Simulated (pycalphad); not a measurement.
**Phase fractions of Al-29.44Zn-8.813Cu (wt.%)**

Source of the numbers: pycalphad with the COST 507 light-alloy database (1999); pressure 1 atm. The data set is of 1999 and partly superseded. Not assessed as a whole: an extrapolation from subsystems, which can miss ternary compounds. Amounts are mole fractions of atoms. Diffusion is slow at the low end, where real alloys seldom reach equilibrium.

```csv
T (K),LIQUID,FCC_A1,BCC_A2,ALCU_THETA,HCP_ZN
890,1.000,-,-,-,-
850,0.989,0.011,-,-,-
810,-,0.769,0.231,-,-
770,-,0.768,0.232,-,-
730,-,0.766,0.234,-,-
690,-,0.764,0.236,-,-
650,-,0.761,0.239,-,-
610,-,0.759,0.241,-,-
570,-,0.756,0.244,-,-
530,-,0.753,0.247,-,-
490,-,0.749,0.241,0.010,-
450,-,0.744,0.231,0.025,-
410,-,0.720,-,0.144,0.136
370,-,0.711,-,0.144,0.144
```

Database names, with the compositions (at.%) that they take in these runs: ALCU_THETA: Al 67 Cu 33. FCC_A1 is fcc; BCC_A2 is bcc; HCP_ZN is hcp (Zn).
